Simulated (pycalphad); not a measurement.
All values are pycalphad results on the COST 507 light-alloy database (1999) (1 atm), not direct measurements. These are 1990s assessments: newer ones move some temperatures and phases. Phase fractions are per mole of atoms.

**Question.** Give the equilibrium state of Li-62.6Al (at.%) at 567 °C.

**Answer.** ALLI, fraction 0.723, with 53.7 Al at.%; FCC_A1, fraction 0.277, with 85.8 Al at.%.

**Question.** Give the equilibrium state of Li-62.6Al (at.%) at 607 °C.

**Answer.** 
```
T = 880.00 K, P = 101325 Pa, N = 1 mol of atoms
G = -46058 J/mol, H = 7382 J/mol, S = 60.73 J/(mol K)  (SER reference)
chemical potentials (J/mol): Li -61991, Al -36538
phase             fraction      x(Li)      x(Al)
ALLI                0.5344     0.4640     0.5360
LIQUID              0.4656     0.2707     0.7293
```

Database names, with the compositions (at.%) that they take in these runs: ALLI: Al 52-54 Li 46-48. FCC_A1 is fcc.
